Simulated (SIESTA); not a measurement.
SIESTA 5.4.2, DFT, PBE, numerical atomic orbitals DZP, PseudoDojo PBE standard norm-conserving (rewritten from UPF to PSML): RbNiCl3, atoms displaced (from the phase in space group 194, mp-23486) (Cl6Ni2Rb2), 10 atoms, spin-polarised from a ferromagnetic start (2 μB on Ni). Basis and mesh were picked for this test and aren't claimed converged.

```
Item                                                     Value
----------------------------  --------------------------------
cell                          6.97, 6.97, 5.89 Å; 90, 90, 120°
distance to the nearest atom                    2.30 to 3.46 Å
task                                                       scf
k mesh                                                   4×4×4
PAO.BasisSize                                              DZP
PAO.EnergyShift                                        0.01 Ry
MeshCutoff                                              300 Ry
ElectronicTemperature                                    300 K
MaxSCFIterations                                           200
SCF.DM.Tolerance                                        0.0001
Spin                                                 polarized
Diag.ParallelOverK                                        true
SolutionMethod                                diagon (default)
Diag.Algorithm                    Divide-and-Conquer (default)
SCF.H.Tolerance                             0.001 eV (default)
k-points (for each spin)                                    44
basis orbitals                                             134
electrons                                                   96
real-space mesh                                       64×64×64
```

Settings of this run: SCF.Mixer.Method = linear, SCF.Mixer.Weight = 0.25, SCF.Mixer.History = 6, SCF.Mix = Hamiltonian, SCF.Mixer.Restart = 0, SCF.Mix.First = true, SCF.Mix.Spin = all; 2 ranks.

```tsv
iteration	FreeEng (eV)	dDmax	dHmax (eV)
1	-13262.832066	0.711504	25.467321
2	-13281.399936	0.276253	5.959629
3	-13282.562705	0.075978	3.051938
4	-13282.794394	0.037606	1.112300
5	-13282.832930	0.011484	0.561739
6	-13282.843572	0.005907	0.296646
7	-13282.847654	0.002984	0.190016
8	-13282.849576	0.001989	0.129146
9	-13282.850557	0.001343	0.085184
10	-13282.851077	0.000904	0.057216
11	-13282.851359	0.000645	0.044685
12	-13282.851515	0.000492	0.033077
13	-13282.851602	0.000378	0.025435
14	-13282.851652	0.000289	0.019156
15	-13282.851680	0.000222	0.014630
16	-13282.851697	0.000170	0.011075
17	-13282.851706	0.000130	0.008426
18	-13282.851712	0.000100	0.006386
19	-13282.851715	0.000076	0.004847
20	-13282.851717	0.000058	0.003672
21	-13282.851719	0.000045	0.002783
22	-13282.851719	0.000034	0.002107
23	-13282.851720	0.000026	0.001594
24	-13282.851720	0.000020	0.001205
25	-13282.851720	0.000015	0.000911
```

It converged after 25 SCF iterations.

### Question
The cycle is slow. Which setting should be changed?

### Answer
This is not unique; one that fits is SCF.Mixer.Method = Broyden (11 SCF iterations), all else kept. The first change moves the result by: energy equal as printed, forces (largest component) 0.091 meV/Å, pressure under 0.001 GPa, site moments under 0.001 μB. Counts are of single runs.
